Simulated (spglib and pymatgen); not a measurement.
Pr$_{2}$Al$_{3}$Ge$_{4}$: orthorhombic, a = 6.0318 Å, b = 15.0995 Å, c = 8.0450 Å, α = 90.00°, β = 90.00°, γ = 90.00°.

### Question
Give the spacings of the planes (132) and (100) and the angle between them.

### Answer
d(132) = 2.787 Å, d(100) = 6.032 Å, angle between normals 62.5°; both lie in the zone [0 2 -3].

### Question
Compute d for (0 1 -1) and (2 -1 3) and their interplanar angle.

### Answer
d(0 1 -1) = 7.100 Å, d(2 -1 3) = 1.987 Å, angle between normals 135.7°; both lie in the zone [1 -1 -1].

### Question
Give the spacings of the planes (213) and (-1 3 3) and the angle between them.

### Answer
d(213) = 1.987 Å, d(-1 3 3) = 2.203 Å, angle between normals 64.8°; both lie in the zone [-6 -9 7].

Structure: Materials Project mp-1189097, relaxed with DFT. (spglib and pymatgen; tolerance 0.01 Å.)
